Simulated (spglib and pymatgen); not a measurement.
## CeAsRh structure problem

```yaml
crystal:
  lattice:
    - [7.64564, 0.00000, 0.00000]
    - [0.00000, 4.40883, 0.00000]
    - [0.00000, 0.00000, 7.17565]
  atoms:
    - { symbol: Ce, position: [0.00911, 0.25000, 0.76801] }
    - { symbol: Ce, position: [0.99089, 0.75000, 0.23199] }
    - { symbol: Ce, position: [0.49089, 0.75000, 0.26801] }
    - { symbol: Ce, position: [0.50911, 0.25000, 0.73199] }
    - { symbol: As, position: [0.22090, 0.25000, 0.40628] }
    - { symbol: As, position: [0.77910, 0.75000, 0.59372] }
    - { symbol: As, position: [0.27910, 0.75000, 0.90628] }
    - { symbol: As, position: [0.72090, 0.25000, 0.09372] }
    - { symbol: Rh, position: [0.74572, 0.25000, 0.43997] }
    - { symbol: Rh, position: [0.25428, 0.75000, 0.56003] }
    - { symbol: Rh, position: [0.75428, 0.75000, 0.93997] }
    - { symbol: Rh, position: [0.24572, 0.25000, 0.06003] }
```

Problem. Give the reciprocal lattice vectors (with 2π) and the volume of the Brillouin zone.

Solution. rows in 1/Å:
```
0.8218  0.0000  0.0000
0.0000  1.4251  0.0000
0.0000  0.0000  0.8756
```

Zone volume 1.026 Å⁻³.

Problem. How many irreducible k-points remain of a Γ-centred 6×8×6 mesh, with time reversal?

Solution. 80 of 288.

The structure is the DFT-relaxed one (GGA, GGA+U or r2SCAN) of Materials Project entry mp-10478. Analysis: spglib and pymatgen, 0.01 Å.
